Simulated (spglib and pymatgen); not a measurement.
Simulated powder pattern, Cu Kα1, λ = 1.54056 Å (kinematic, ideal powder, no thermal factors, no anomalous dispersion; the 14 strongest lines at most, above 1 %, up to 2θ = 90°):

```csv
2θ (°),I/Imax (%)
19.64,20
32.34,17
38.12,100
39.88,54
46.38,12
50.83,5.6
57.67,6.2
61.54,33
67.69,31
71.25,4.3
77.02,2.7
80.42,12
81.54,21
86.01,2.9
```

Q: Pick the candidate that matches the pattern.
A. La3Pt4, R-3, hexagonal axes (No. 148), a = b = 13.9175 Å, c = 5.8411 Å, α = β = 90.00°, γ = 120.00°
B. Ge2Pt, Pnnm (No. 58), a = 5.7411 Å, b = 6.2216 Å, c = 2.9888 Å, α = β = γ = 90.00°
C. La3Pt2, R-3, hexagonal axes (No. 148), a = b = 9.1403 Å, c = 17.3858 Å, α = β = 90.00°, γ = 120.00°
D. LaPt2, Fd-3m, origin choice 1 (No. 227), a = b = c = 7.8240 Å, α = β = γ = 90.00°

A: D, LaPt2, Fd-3m, origin choice 1 (No. 227), a = b = c = 7.8240 Å, α = β = γ = 90.00°

Other candidates: La3Pt4, DFT-relaxed, Materials Project mp-1104856; La3Pt2, DFT-relaxed, Materials Project mp-1104753; Ge2Pt, DFT-relaxed, Materials Project mp-1543.

Structure: Materials Project mp-912, relaxed with DFT. Analysis: spglib and pymatgen, 0.01 Å.
